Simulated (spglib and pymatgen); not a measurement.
## Zr5Al3 structure problem

Space group I4/mcm (No. 140); a = b = 11.1142 Å, c = 5.3659 Å, α = β = γ = 90.00°

```csv
atom,site,symmetry,x,y,z
Zr,4b,-42m,0.0000,0.5000,0.2500
Zr,16k,m..,0.2195,0.0784,0.0000
Al,4a,422,0.0000,0.0000,0.2500
Al,8h,m.2m,0.1636,0.3364,0.0000
```

Q: List the spots of the zero-order Laue zone for the beam along [101].

A: one of each Friedel pair, out to 0.65 1/Å (kinematic intensities, thin crystal, no double diffraction; above 0.5 % of the strongest):

| hkl | g (1/Å) | d (Å) | I (%) |
|---|---|---|---|
| 020 | 0.180 | 5.557 | 2.9 |
| 1 2 -1 | 0.274 | 3.646 | 6.7 |
| 1 -2 -1 | 0.274 | 3.646 | 6.7 |
| 040 | 0.360 | 2.779 | 35 |
| 2 0 -2 | 0.414 | 2.416 | 71 |
| 1 4 -1 | 0.415 | 2.409 | 100 |
| 1 -4 -1 | 0.415 | 2.409 | 100 |
| 2 2 -2 | 0.451 | 2.216 | 97 |
| 2 -2 -2 | 0.451 | 2.216 | 97 |
| 060 | 0.540 | 1.852 | 2.0 |
| 2 4 -2 | 0.548 | 1.823 | 0.6 |
| 2 -4 -2 | 0.548 | 1.823 | 0.6 |
| 1 6 -1 | 0.578 | 1.730 | 0.9 |
| 1 -6 -1 | 0.578 | 1.730 | 0.9 |
| 3 2 -3 | 0.646 | 1.547 | 20 |
| 3 -2 -3 | 0.646 | 1.547 | 20 |

Structure: Materials Project mp-16724, relaxed with DFT. (spglib and pymatgen; tolerance 0.01 Å.)
